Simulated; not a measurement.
We look at the energy of the reaction as written. Reaction: 4 S (Fddd) + Li (bcc) + 2 Mo (bcc) → cell A. Negative: the products are lower in energy.

Cell A: a stack of composition LiMo2S4 on the in-plane vectors of MoS2 (R3m) (0001), but not a cut of that crystal, 7 atoms, hexagonal cell of 3.15 Å (8.6 Å²), symmetry P-3m1 within 0.02 Å, 9.9 Å thick under 15 Å of vacuum, so it may be strained; planes from bottom to top: S | Mo | S | Li | S | Mo | S; foreign atoms: Li bound to 6 S at 2.51 Å; a model cell; partly filled levels (a metallic host or states in the gap) with PBE; spin state with PBE: no moments, k-point mesh 11×11×1.
```yaml
crystal:
  lattice:
    - [3.15313, 0.00000, 0.00000]
    - [-1.57656, 2.73069, 0.00000]
    - [0.00000, 0.00000, 25.02637]
  atoms:
    - { symbol: Mo, position: [0.33333, 0.66667, 0.36516] }
    - { symbol: S, position: [0.66667, 0.33333, 0.43097] }
    - { symbol: S, position: [0.66667, 0.33333, 0.30264] }
    - { symbol: Mo, position: [0.66667, 0.33333, 0.63484] }
    - { symbol: S, position: [0.33333, 0.66667, 0.69736] }
    - { symbol: S, position: [0.33333, 0.66667, 0.56903] }
    - { symbol: Li, position: [0.00000, 0.00000, 0.50000] }
```

Reference: S (Fddd), 32 atoms in the cell, k-point mesh 4×4×4 on the run's own vectors. Conventional cell: a = 10.321 Å, b = 12.692 Å, c = 24.375 Å, α = β = γ = 90.00°.

Reference: Li (bcc, Im-3m), 1 atom in the cell, k-point mesh 24×24×24 on the run's own vectors. Conventional cell: a = 3.3221 Å, b = 3.3221 Å, c = 3.3221 Å, α = 90.00°, β = 90.00°, γ = 90.00°.

Reference: Mo (bcc, Im-3m), 1 atom in the cell; spin state with PBE: run without spin, k-point mesh 26×26×26 on the run's own vectors. Conventional cell: a = b = c = 3.131 Å, α = β = γ = 90.00°.

Plane-wave PAW calculations with the program, its default PAW set, cutoff 420 eV, 500 eV for r2SCAN. The structures are at rest with PBE+D3(BJ), within the held lattices; other levels are single points on them. Neutral cells; Fermi-Dirac smearing of at most 0.10 eV in the solids, energies taken to zero width. The lattices are those relaxed with PBE+D3(BJ) or held as stated, so at other levels the solids can be strained, which adds to the spread. Larger cells are relaxed from a start prepared with the learned potential CHGNet, on a coarser mesh till forces fall under 0.03 eV/Å, which some starts already meet. A dispersion term (D3(BJ), or D4 for r2SCAN) was computed beside these levels and is taken off wherever the name lacks it. The PAW files were made for PBE and serve at the other functionals too. Space groups of crystals are read within 0.01 Å. No zero-point or thermal terms. No structure search was made; lower ones may exist. No Hubbard U is applied. No correction for cell size.

Question: What value does r2SCAN give?

Answer: -6.29 eV, for 4 S (Fddd) + Li (bcc) + 2 Mo (bcc) → cell A.

Question: How does the value move with the functional?

Answer: 
```json
[
 {"Level": "PBE", "value (eV)": "-5.82", "less r2SCAN": "0.47"},
 {"Level": "PBE+D3(BJ)", "value (eV)": "-5.92", "less r2SCAN": "0.37"},
 {"Level": "r2SCAN+D4", "value (eV)": "-6.28", "less r2SCAN": "0.01"}
]
```

The levels shown span 0.47 eV, from r2SCAN (-6.29) to PBE (-5.82).
